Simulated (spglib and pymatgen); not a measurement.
Space group I4/mmm (No. 139); a = 3.7026 Å, b = 3.7026 Å, c = 9.5675 Å, α = 90.00°, β = 90.00°, γ = 90.00°

```json
[
 {"atom": "Zr", "site": "2a", "symmetry": "4/mmm", "x": "0.0000", "y": "0.0000", "z": "0.0000"},
 {"atom": "Ni", "site": "4d", "symmetry": "-4m2", "x": "0.0000", "y": "0.5000", "z": "0.2500"},
 {"atom": "P", "site": "4e", "symmetry": "4mm", "x": "0.0000", "y": "0.0000", "z": "0.3823"}
]
```

### Question
Decompose the zone-centre vibrations into irreducible representations and say which are IR or Raman active.

### Answer
Point group 4/mmm, 5 atoms in the primitive cell, 15 modes. Γ = A1g + B1g + 2Eg + 3A2u + 3Eu. Acoustic: A2u + Eu. IR active: 2A2u + 2Eu. Raman active: A1g + B1g + 2Eg. Silent: none. (Labels as in phonopy's character tables, standard setting.)

Structure: Materials Project mp-10259, relaxed with DFT. By spglib and pymatgen, symprec 0.01 Å.
